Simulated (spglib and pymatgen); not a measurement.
Space group P4/mcc (No. 124); a = b = 6.229 Å, c = 5.023 Å, α = β = γ = 90.00°

```csv
atom,site,symmetry,x,y,z
Nb,8m,m..,0.1525,0.3333,0.0000
Co,2a,422,0.0000,0.0000,0.2500
Si,2c,422,0.5000,0.5000,0.2500
```

### Question
What layers does a cut along (001) meet, and what is the surface unit cell?

### Answer
Surface mesh 6.229 Å × 6.229 Å, angle 90.0°, area 38.79 Å². The stacking repeats (up to a lateral shift) every 5.023 Å. Layers (atoms within 0.1 Å grouped), per mesh:

```tsv
layer	height (Å)	atoms	gap to next (Å)
1	0.00	Co Si	1.26
2	1.26	Nb4	1.26
3	2.51	Co Si	1.26
4	3.77	Nb4	1.26
```

Coordinates from mp-10003 of the Materials Project (computed, not measured). Worked out with spglib and pymatgen to 0.01 Å.
